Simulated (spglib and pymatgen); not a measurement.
This cell was written in a non-standard basis with a shifted origin.

```
Ba5Dy8Zn4O21
1.0
   13.90341     0.00000    -5.75813
  -13.90341     0.00000     0.00000
    6.95170     6.95170    -2.87906
Ba Dy O Zn
5 8 21 4
Direct
  0.43586   0.99792   0.23095
  0.90096   0.85872   0.30075
  0.36606   0.71952   0.37055
  0.76176   0.39362   0.57915
  0.04016   0.32382   0.02235
  0.06886   0.61142   0.96495
  0.65366   0.69082   0.79535
  0.31226   0.21652   0.47815
  0.73306   0.10602   0.63655
  0.25876   0.44742   0.58515
  0.48966   0.50092   0.12335
  0.54316   0.27002   0.01635
  0.14826   0.02662   0.80615
  0.10316   0.28652   0.39635
  0.47316   0.56092   0.65635
  0.00056   0.84922   0.59735
  0.29716   0.36402   0.00415
  0.82876   0.65652   0.94515
  0.52896   0.82142   0.04475
  0.86366   0.23072   0.37535
  0.39566   0.75912   0.81555
  0.97316   0.06092   0.65635
  0.89146   0.25492   0.81555
  0.69876   0.43092   0.20515
  0.93826   0.48672   0.22615
  0.60316   0.78652   0.39635
  0.80136   0.86822   0.00415
  0.27296   0.89602   0.55675
  0.40626   0.95832   0.78595
  0.50476   0.35342   0.59735
  0.32876   0.15652   0.94515
  0.91046   0.46252   0.78595
  0.19876   0.93092   0.20515
  0.40096   0.35872   0.30075
  0.15176   0.81812   0.79915
  0.94156   0.10952   0.21955
  0.86036   0.60792   0.38195
  0.65016   0.89932   0.80235
```

Question: Find the space group, the conventional cell and the occupied Wyckoff positions.

Answer: Tetragonal, point group 4/m, Pearson symbol tI76; the primitive cell holds 38 atoms. Sites, in one of the equivalent choices of origin:

Space group I4/m (No. 87); a = 13.903 Å, b = 13.903 Å, c = 5.758 Å, α = 90.00°, β = 90.00°, γ = 90.00°

```tsv
atom	site	symmetry	x	y	z
Ba	8h	m..	0.1392	0.4651	0.0000
Ba	2a	4/m..	0.0000	0.0000	0.0000
Dy	8h	m..	0.0887	0.1422	0.5000
Dy	8h	m..	0.2473	0.1679	0.0000
Zn	8h	m..	0.0406	0.2508	0.0000
O	16i	1	0.1483	0.2574	0.2479
O	16i	1	0.1778	0.0478	0.2500
O	8h	m..	0.3720	0.0373	0.0000
O	2b	4/m..	0.0000	0.0000	0.5000
```

Coordinates from mp-18296 of the Materials Project (computed, not measured). Worked out with spglib and pymatgen to 0.01 Å.
